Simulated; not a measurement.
C2H4ClFSi2, SMILES F[Si@@H](Cl)C#C[SiH3]. Atoms are numbered in the order given.

```xyz
10

F      2.2688     0.6979     0.7666
Si     1.3948    -0.1504    -0.2927
Cl     1.4607    -2.1186     0.2631
C     -0.3255     0.4326    -0.2312
C     -1.4840     0.8270    -0.2159
Si    -3.2288     1.4160    -0.1820
H      1.9957     0.0137    -1.6315
H     -4.0223     0.6190    -1.1595
H     -3.2578     2.8582    -0.5556
H     -3.7729     1.2312     1.1925
```
Charge 0, spin multiplicity 1.

Geometry: PBE0-D3(BJ)/def2-SVP. The structure was generated by enumeration; whether it is a known compound was not checked.

Two levels are set side by side: PBE-D3(BJ)/def2-SVP and PBE0-D3(BJ)/def2-SVP. Each level has its own optimised geometry; the coordinates shown are those of the second. Differences are taken from unrounded values.

```csv
quantity,PBE0-D3(BJ)
mean bond length (Å),1.610
bond F1–Si2 (Å),1.614
bond Si2–Cl3 (Å),2.046
bond Si2–C4 (Å),1.817
bond C4–C5 (Å),1.224
bond C5–Si6 (Å),1.842
bond Si2–H7 (Å),1.477
bond Si6–H8 (Å),1.490
bond Si6–H9 (Å),1.490
bond Si6–H10 (Å),1.490
```

Question: What does PBE-D3(BJ) give, and how far is it from PBE0-D3(BJ)? (Estimate from the structure and the level; the computed values follow.)

Answer: 
```tsv
quantity	PBE-D3(BJ)	PBE-D3(BJ) minus PBE0-D3(BJ)
mean bond length (Å)	1.621	0.011
bond F1–Si2 (Å)	1.630	0.016
bond Si2–Cl3 (Å)	2.062	0.016
bond Si2–C4 (Å)	1.823	0.006
bond C4–C5 (Å)	1.237	0.013
bond C5–Si6 (Å)	1.844	0.002
bond Si2–H7 (Å)	1.489	0.012
bond Si6–H8 (Å)	1.501	0.011
bond Si6–H9 (Å)	1.501	0.011
bond Si6–H10 (Å)	1.501	0.011
```

GGA bonds tend to be longer and softer than those of functionals with exact exchange. Differences between two approximate levels are no errors against the true value.
